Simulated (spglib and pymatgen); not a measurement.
SrSn3Pd: one structure

An unreduced description of a crystal follows.

```yaml
crystal:
  lattice:
    - [-2.40269, 2.40269, -5.71131]
    - [-4.80538, 0.00000, 11.42262]
    - [2.40269, 2.40269, -5.71131]
  atoms:
    - { symbol: Pd, position: [0.61126, 0.92297, 0.28715] }
    - { symbol: Sn, position: [0.50644, 0.52779, 0.39197] }
    - { symbol: Sn, position: [0.00644, 0.02779, 0.89197] }
    - { symbol: Sn, position: [0.84086, 0.69337, 0.05755] }
    - { symbol: Sr, position: [0.25518, 0.27905, 0.64323] }
```

Reduce this cell to its standard setting and name the space group.

Tetragonal, point group 4mm, Pearson symbol tI10; the primitive cell holds 5 atoms. Sites, in one of the equivalent choices of origin:

Space group I4mm (No. 107); a = 4.805 Å, b = 4.805 Å, c = 11.423 Å, α = 90.00°, β = 90.00°, γ = 90.00°

| atom | site | symmetry | x | y | z |
|---|---|---|---|---|---|
| Sr | 2a | 4mm | 0.0000 | 0.0000 | 0.9970 |
| Sn | 2a | 4mm | 0.0000 | 0.0000 | 0.4113 |
| Sn | 4b | 2mm. | 0.0000 | 0.5000 | 0.2457 |
| Pd | 2a | 4mm | 0.0000 | 0.0000 | 0.6409 |

Structure: Materials Project mp-30834, relaxed with DFT. (spglib and pymatgen; tolerance 0.01 Å.)
